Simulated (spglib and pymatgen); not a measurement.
```
CELL_PARAMETERS angstrom
      0.00000     6.18448     6.18448
      6.18448     0.00000     6.18448
      6.18448     6.18448     0.00000
ATOMIC_POSITIONS crystal
  Cs 0.75000 0.75000 0.75000
  Cs 0.25000 0.25000 0.25000
  Ce 0.50000 0.50000 0.50000
  Ag 0.00000 0.00000 0.00000
  I  0.75308 0.24692 0.24692
  I  0.24692 0.75308 0.75308
  I  0.24692 0.75308 0.24692
  I  0.75308 0.24692 0.75308
  I  0.24692 0.24692 0.75308
  I  0.75308 0.75308 0.24692
```

Q: Compute the reciprocal basis b1, b2, b3 (a_i·b_j = 2π δ_ij).

A: rows in 1/Å:
```
-0.5080   0.5080   0.5080
 0.5080  -0.5080   0.5080
 0.5080   0.5080  -0.5080
```

Zone volume 0.5243 Å⁻³.

Q: How many irreducible k-points remain of a Γ-centred 4×4×4 mesh, with time reversal?

A: 8 of 64.

The structure is the DFT-relaxed one (GGA, GGA+U or r2SCAN) of Materials Project entry mp-1113271. (spglib and pymatgen; tolerance 0.01 Å.)
